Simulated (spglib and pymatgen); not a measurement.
Space group Immm (No. 71); a = 4.9879 Å, b = 8.4033 Å, c = 8.5965 Å, α = 90.00°, β = 90.00°, γ = 90.00°

```json
[
 {"atom": "Hf", "site": "2a", "symmetry": "mmm", "x": "0.0000", "y": "0.0000", "z": "0.0000"},
 {"atom": "Ga", "site": "4g", "symmetry": "m2m", "x": "0.0000", "y": "0.3312", "z": "0.0000"},
 {"atom": "Ga", "site": "4i", "symmetry": "mm2", "x": "0.0000", "y": "0.0000", "z": "0.3406"},
 {"atom": "Ga", "site": "4j", "symmetry": "mm2", "x": "0.5000", "y": "0.0000", "z": "0.1732"},
 {"atom": "Fe", "site": "4h", "symmetry": "m2m", "x": "0.5000", "y": "0.2441", "z": "0.0000"},
 {"atom": "Fe", "site": "8k", "symmetry": "-1", "x": "0.2500", "y": "0.2500", "z": "0.2500"}
]
```

Question: Expand the sites to the full conventional cell.

Answer: 26 atoms, in fractional coordinates:

| atom | x | y | z |
|---|---|---|---|
| Hf | 0.0000 | 0.0000 | 0.0000 |
| Hf | 0.5000 | 0.5000 | 0.5000 |
| Ga | 0.0000 | 0.3312 | 0.0000 |
| Ga | 0.0000 | 0.6688 | 0.0000 |
| Ga | 0.5000 | 0.1688 | 0.5000 |
| Ga | 0.5000 | 0.8312 | 0.5000 |
| Ga | 0.0000 | 0.0000 | 0.3406 |
| Ga | 0.0000 | 0.0000 | 0.6594 |
| Ga | 0.5000 | 0.5000 | 0.1594 |
| Ga | 0.5000 | 0.5000 | 0.8406 |
| Ga | 0.0000 | 0.5000 | 0.3268 |
| Ga | 0.0000 | 0.5000 | 0.6732 |
| Ga | 0.5000 | 0.0000 | 0.1732 |
| Ga | 0.5000 | 0.0000 | 0.8268 |
| Fe | 0.0000 | 0.2559 | 0.5000 |
| Fe | 0.0000 | 0.7441 | 0.5000 |
| Fe | 0.5000 | 0.2441 | 0.0000 |
| Fe | 0.5000 | 0.7559 | 0.0000 |
| Fe | 0.2500 | 0.2500 | 0.2500 |
| Fe | 0.2500 | 0.2500 | 0.7500 |
| Fe | 0.2500 | 0.7500 | 0.2500 |
| Fe | 0.2500 | 0.7500 | 0.7500 |
| Fe | 0.7500 | 0.2500 | 0.2500 |
| Fe | 0.7500 | 0.2500 | 0.7500 |
| Fe | 0.7500 | 0.7500 | 0.2500 |
| Fe | 0.7500 | 0.7500 | 0.7500 |

Structure: Materials Project mp-1104438, relaxed with DFT. Worked out with spglib and pymatgen to 0.01 Å.
